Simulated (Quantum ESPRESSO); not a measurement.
Field gradients of ScTlS2 from a PBE PAW density (pw.x of a modified build of Quantum ESPRESSO, JTH datasets) with the all-electron reconstruction of Petrilli and co-workers, 20 Ha, k-mesh 7×7×2 through Γ:

```
ScTlS2
1.0
    3.79250     0.00000     0.00000
   -1.89625     3.28440     0.00000
    0.00000     0.00000    14.94940
Sc Tl S
2 2 4
Direct
  0.00000   0.00000   0.50000
  0.00000   0.00000   0.00000
  0.66667   0.33333   0.75000
  0.33333   0.66667   0.25000
  0.33333   0.66667   0.90533
  0.66667   0.33333   0.09467
  0.66667   0.33333   0.40533
  0.33333   0.66667   0.59467
```
The geometry is a computed Materials Project entry, not a measured one. It is ScTlS2 in P6₃/mmc; whether this form has been observed was not checked. Stability against distortions was not tested. The run has no spin polarisation.

Vzz is the sum of three terms, each taken along its main axis: the smooth valence density, the ions (nucleus and frozen core) with the augmentation charges of all other spheres, and the all-electron minus smooth density in the atom's own sphere. The split hangs on the datasets.  Cores are frozen. Against all-electron runs on small test molecules, this scheme's |Vzz| missed by −11 % on Sc, −3 % on S. Tl had no test against all-electron runs. Spin–orbit coupling is left out, a limit on Tl.

```tsv
site	smooth valence density	ions and other spheres	own sphere	Vzz (a.u.)
Sc (atoms 1, 2)	0.135	-0.134	[?]	[?]
Tl (atoms 3, 4)	-0.121	0.116	[?]	[?]
S (atoms 5, 6, 7, 8)	0.043	-0.029	[?]	[?]
```

Q: Some entries are withheld; supply them.

A: 
- Sc (atoms 1, 2), own sphere: 0.039
- Sc (atoms 1, 2), Vzz (a.u.): 0.040
- Tl (atoms 3, 4), own sphere: -0.639
- Tl (atoms 3, 4), Vzz (a.u.): -0.645
- S (atoms 5, 6, 7, 8), own sphere: 0.122
- S (atoms 5, 6, 7, 8), Vzz (a.u.): 0.136
